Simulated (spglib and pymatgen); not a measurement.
Space group P2₁3 (No. 198); a = b = c = 6.567 Å, α = β = γ = 90.00°

```csv
atom,site,symmetry,x,y,z
Bi,4a,.3.,0.6310,0.6310,0.6310
Te,4a,.3.,0.3730,0.3730,0.3730
Rh,4a,.3.,0.9939,0.9939,0.9939
```

List the strongest reflections for Ag Kα radiation (λ = 0.560885 Å).

Simulated powder pattern, Ag Kα, λ = 0.560885 Å (kinematic, ideal powder, no thermal factors, no anomalous dispersion; the 30 strongest lines at most, above 1 %, up to 2θ = 30°):

| 2θ (°) | d (Å) | I/Imax (%) | hkl |
|---|---|---|---|
| 6.93 | 4.643 | 6.0 | (110) |
| 8.48 | 3.791 | 2.5 | (111) |
| 9.80 | 3.283 | 8.5 | (200) |
| 10.96 | 2.937 | 100 | (210)+(201) |
| 12.01 | 2.681 | 71 | (211) |
| 13.88 | 2.322 | 10 | (220) |
| 15.52 | 2.077 | 2.6 | (301)+(310) |
| 16.29 | 1.980 | 60 | (311) |
| 17.02 | 1.896 | 6.3 | (222) |
| 17.72 | 1.821 | 23 | (302)+(320) |
| 18.39 | 1.755 | 47 | (312)+(321) |
| 19.67 | 1.642 | 9.0 | (400) |
| 20.88 | 1.548 | 2.4 | (411)+(330) |
| 22.02 | 1.468 | 7.2 | (420)+(402) |
| 22.57 | 1.433 | 28 | (421)+(412) |
| 23.11 | 1.400 | 12 | (332) |
| 24.15 | 1.340 | 4.0 | (422) |
| 25.16 | 1.288 | 3.0 | (413)+(510) |
| 25.64 | 1.264 | 19 | (511)+(333) |
| 26.59 | 1.219 | 25 | (423)+(502) |
| 27.06 | 1.199 | 14 | (521)+(512) |
| 27.96 | 1.161 | 22 | (440) |
| 29.69 | 1.094 | 2.5 | (442)+(600) |

Structure: Materials Project mp-1227426, relaxed with DFT. (spglib and pymatgen; tolerance 0.01 Å.)
